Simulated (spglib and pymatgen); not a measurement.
Space group I4/mcm (No. 140); a = b = 8.698 Å, c = 16.099 Å, α = β = γ = 90.00°

| atom | site | symmetry | x | y | z |
|---|---|---|---|---|---|
| Sr | 4c | 4/m.. | 0.0000 | 0.0000 | 0.0000 |
| Sr | 16l | ..m | 0.1594 | 0.3406 | 0.1522 |
| Pb | 4a | 422 | 0.0000 | 0.0000 | 0.2500 |
| Pb | 8h | m.2m | 0.3738 | 0.1262 | 0.0000 |
| F | 4b | -42m | 0.0000 | 0.5000 | 0.2500 |

Which reflections appear in the electron diffraction pattern down [210]?

one of each Friedel pair, out to 0.57 1/Å (kinematic intensities, thin crystal, no double diffraction; above 0.5 % of the strongest):

```tsv
hkl	g (1/Å)	d (Å)	I (%)
002	0.124	8.049	4.5
004	0.248	4.025	27
1 -2 3	0.318	3.150	100
1 -2 -3	0.318	3.150	100
006	0.373	2.683	95
1 -2 5	0.403	2.480	10
1 -2 -5	0.403	2.480	10
008	0.497	2.012	85
2 -4 0	0.514	1.945	27
2 -4 2	0.529	1.891	2.5
2 -4 -2	0.529	1.891	2.5
2 -4 4	0.571	1.751	6.3
2 -4 -4	0.571	1.751	6.3
```

The structure is the DFT-relaxed one (GGA, GGA+U or r2SCAN) of Materials Project entry mp-1188272. By spglib and pymatgen, symprec 0.01 Å.
